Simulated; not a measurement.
Potential energy curve for Mo(Cp)2(H)2, C10H12Mo, singlet. The C2–H23 bond (C2 also carries C, C, Mo; H23 carries nothing else) is varied alone, starting from the PBE0/def2-SVP, def2 effective core potentials past Kr optimised geometry. Each curve is given relative to its own lowest point near equilibrium.

```tsv
R / Å	A	B	C	D
0.89	25.7	25.7	24.7	24.4
0.96	9.6	9.6	8.9	8.7
1.01	3.5	3.5	3.0	2.9
1.06	0.5	0.5	0.3	0.3
1.09	0.0	0.0	0.0	0.0
1.13	0.4	0.4	0.7	0.7
1.16	1.4	1.4	1.9	2.0
1.23	5.6	5.6	6.6	6.7
1.30	11.5	11.5	13.1	13.1
1.43	24.9	24.9	27.6	27.7
1.60	43.8	43.8	48.2	48.5
1.80	64.5	64.5	71.2	71.8
2.02	83.2	83.2	92.7	93.5
2.27	98.2	99.0	111.8	107.4
2.68	108.0	115.8	132.8	116.1
3.18	111.0	127.0	147.5	118.9
```

Energies in kcal/mol.

**Question.** Match the curves with the methods restricted PBE/def2-SVP, def2 effective core potentials past Kr; restricted PBE0/def2-SVP, def2 effective core potentials past Kr; unrestricted CAM-B3LYP/def2-SVP, def2 effective core potentials past Kr; unrestricted PBE/def2-SVP, def2 effective core potentials past Kr.

**Answer.** A is UKS-PBE; B is RKS-PBE; C is RKS-PBE0; D is UKS-CAM-B3LYP.

The unrestricted determinant behind UKS-CAM-B3LYP is spin-contaminated at 2.02 to 3.18 Å (<S²> up to 1.0, against 0.00 for a pure singlet). The restricted form behind RKS-PBE0, RKS-PBE keeps the bonding electrons paired and can't separate into open-shell fragments. The unrestricted solution behind UKS-PBE changes between 2.27 and 2.68 Å, which can leave a kink. The unrestricted determinant behind UKS-PBE is spin-contaminated at 2.27 to 3.18 Å (<S²> up to 1.0, against 0.00 for a pure singlet).
